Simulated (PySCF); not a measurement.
Gas-phase reaction: 2 GeI2 + 3 GeH4 = GeI4 + 2 Ge2H6

Energies from PySCF, thermal terms from the rigid-rotor harmonic-oscillator model, ideal gas at 1 bar. † marks an energy on the PBE0/def2-TZVP geometry and frequencies; other levels use their own. MP2 freezes the core. All species are closed-shell singlets. I: scalar-relativistic def2 core potential, no spin-orbit coupling. Ge: all electrons, no relativistic terms. MP2 isn't extrapolated to the basis-set limit.

```json
[
 {"level": "BLYP/def2-TZVP†", "ΔH°(298 K), kJ": "-16"},
 {"level": "M06-2X/def2-TZVP†", "ΔH°(298 K), kJ": "-129"},
 {"level": "MP2/def2-SVP†", "ΔH°(298 K), kJ": "-158"},
 {"level": "MP2/def2-TZVPP†", "ΔH°(298 K), kJ": "-193"},
 {"level": "PBE/def2-SVP", "ΔH°(298 K), kJ": "(withheld)"},
 {"level": "PBE/def2-TZVP†", "ΔH°(298 K), kJ": "(withheld)"},
 {"level": "PBE0/def2-TZVP", "ΔH°(298 K), kJ": "-131"},
 {"level": "LDA/def2-TZVP†", "ΔH°(298 K), kJ": "(withheld)"},
 {"level": "ωB97X-V/def2-TZVP†", "ΔH°(298 K), kJ": "(withheld)"}
]
```

**Question.** What belongs in the gaps?

**Answer.** 
- PBE/def2-SVP, ΔH°(298 K), kJ: -92
- PBE/def2-TZVP†, ΔH°(298 K), kJ: -94
- LDA/def2-TZVP†, ΔH°(298 K), kJ: -169
- ωB97X-V/def2-TZVP†, ΔH°(298 K), kJ: -164
